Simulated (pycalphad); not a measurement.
## Effect of W content in Ti-W

Computed with pycalphad from the COST 507 light-alloy database (1999), at 1 atm. These are 1990s assessments: newer ones move some temperatures and phases. Amounts are mole fractions of atoms.

Q: One of these alloys has its liquidus at 2293 K, its solidus at 2054 K, and holds bcc 1.00 at 1275 K. Which?
A. Ti-5.9W (at.%)
B. Ti-2.95W (at.%)
C. Ti-8.85W (at.%)
D. Ti-11.8W (at.%)
E. Ti-17.7W (at.%)

A: C, Ti-8.85W (at.%). The others: Ti-2.95W (at.%), liquidus 2063, solidus 1982; Ti-5.9W (at.%), liquidus 2178, solidus 2020; Ti-11.8W (at.%), liquidus 2410, solidus 2086; Ti-17.7W (at.%), liquidus 2602, solidus 2141
